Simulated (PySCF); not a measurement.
A structure optimised at PBE0-D3(BJ)/def2-SVP, used in a PySCF frequency run:

```xyz
9

Zr     0.0000     0.0000     0.0000
O      1.1125     1.1125    -1.1125
H      1.6634     1.6634    -1.6634
O     -1.1125     1.1125     1.1125
H     -1.6634     1.6634     1.6634
O     -1.1125    -1.1125    -1.1125
H     -1.6634    -1.6634    -1.6634
O      1.1125    -1.1125     1.1125
H      1.6634    -1.6634     1.6634
```

Problem. Write its SMILES, formula and point group.

Solution. [OH][Zr]([OH])([OH])[OH], H4O4Zr, Td

Problem. What are its rotational constants (standard atomic weights)?

Solution. 2.7966, 2.7966, 2.7966 GHz
